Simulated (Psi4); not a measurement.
cyanogen (C₂N₂), singlet, geometry from GFN2-xTB; CISD/6-31G* (Psi4).

The Psi4 input:
```
memory 2 GB

molecule {
0 1
  N    -0.00000000   -0.00000000   -1.83510915
  C    -0.00000000   -0.00000000   -0.68909940
  C     0.00000000    0.00000000    0.68909940
  N     0.00000000    0.00000000    1.83510915
}

set basis 6-31g*

energy('cisd')
print_variables()
```

What the program printed (banner, timings and long lists left out):

```
   => Loading Basis Set <=

    Name: 6-31G*
    Role: ORBITAL
    Keyword: BASIS

         ---------------------------------------------------------
                                   SCF
               by Justin Turney, Rob Parrish, Andy Simmonett
                          and Daniel G. A. Smith
                              RHF Reference
         ---------------------------------------------------------

  ==> Geometry <==

    Molecular point group: d2h
    Full point group: D_inf_h

    Geometry (in Angstrom), charge = 0, multiplicity = 1:

       Center              X                  Y                   Z               Mass
    ------------   -----------------  -----------------  -----------------  -----------------
         N            0.000000000000     0.000000000000    -1.835109150000    14.003074004430
         C            0.000000000000     0.000000000000    -0.689099400000    12.000000000000
         C            0.000000000000     0.000000000000     0.689099400000    12.000000000000
         N            0.000000000000     0.000000000000     1.835109150000    14.003074004430

  Running in d2h symmetry.

  Rotational constants: A = ************  B =      0.15947  C =      0.15947 [cm^-1]
  Rotational constants: A = ************  B =   4780.76932  C =   4780.76932 [MHz]
  Nuclear repulsion =   77.284912305659105

  Charge       = 0
  Multiplicity = 1
  Electrons    = 26
  Nalpha       = 13
  Nbeta        = 13

  ==> Algorithm <==

  SCF Algorithm Type is PK.
  DIIS enabled.
  MOM disabled.
  Fractional occupation disabled.
  Guess Type is SAD.
  Energy threshold   = 1.00e-08
  Density threshold  = 1.00e-08
  Integral threshold = 1.00e-12

  ==> Primary Basis <==

  Basis Set: 6-31G*
    Blend: 6-31G*
    Number of shells: 24
    Number of basis functions: 60
    Number of Cartesian functions: 60
    Spherical Harmonics?: false
    Max angular momentum: 2

  ==> Integral Setup <==

  Using in-core PK algorithm.
   Calculation information:
      Number of atoms:                   4
      Number of AO shells:              24
      Number of primitives:             60
      Number of atomic orbitals:        60
      Number of basis functions:        60

      Integral cutoff                 1.00e-12
      Number of threads:                 1

  Performing in-core PK
  Using 3350730 doubles for integral storage.
  We computed 42322 shell quartets total.
  Whereas there are 45150 unique shell quartets.

  ==> DiskJK: Disk-Based J/K Matrices <==

[...]
  @RHF Final Energy:  -184.59011061646092
    Total Energy =                       -184.5901106164609189
[...]

  Begin CISD iterations

   Iter  DIIS          Energy       d(Energy)          |d(T)|     time
      0   0 1   -0.5784427834   -0.5784427834    0.3954982492        0
      1   1 1   -0.4683683995    0.1100743839    0.0994499879        0
      2   2 1   -0.5022294945   -0.0338610949    0.0219582895        0
      3   3 1   -0.5036419177   -0.0014124232    0.0045141329        0
      4   4 1   -0.5037460970   -0.0001041793    0.0019306852        1
      5   5 1   -0.5037626991   -0.0000166021    0.0005455821        0
      6   6 1   -0.5037637970   -0.0000010979    0.0001245711        0
      7   7 1   -0.5037638568   -0.0000000597    0.0000293142        0
      8   8 1   -0.5037638605   -0.0000000037    0.0000102721        0
      9   8 2   -0.5037638609   -0.0000000004    0.0000031030        0
     10   8 3   -0.5037638609   -0.0000000000    0.0000007827        1
     11   8 4   -0.5037638609   -0.0000000000    0.0000002483        0
     12   8 5   -0.5037638609   -0.0000000000    0.0000000545        0

  CISD iterations converged!

  CISD variational energy:      -0.503763860934
  CISD transition energy:       -0.503763856365

        OS SCS-MP2 correlation energy:          -0.507936606853
        SS SCS-MP2 correlation energy:          -0.051720759233
        SCS-MP2 correlation energy:             -0.559657366087
      * SCS-MP2 total energy:                 -185.149767982548

        OS MP2 correlation energy:              -0.423280505711
        SS MP2 correlation energy:              -0.155162277700
        MP2 correlation energy:                 -0.578442783412
      * MP2 total energy:                     -185.168553399872

        OS CISD correlation energy:             -0.388544098773
        SS CISD correlation energy:             -0.115219757592
        CISD correlation energy:                -0.503763860934
      * CISD total energy:                    -185.093874477395

  Total time for CISD iterations:       1.07 s (user)
                                        0.47 s (system)
                                           2 s (total)

  Time per iteration:                   0.09 s (user)
                                        0.04 s (system)
                                        0.17 s (total)

  Variable Map:
  ----------------------------------------------------------------------------
[...]
  Array Variable Map:
  ----------------------------------------------------------------------------
[...]
[...]
```
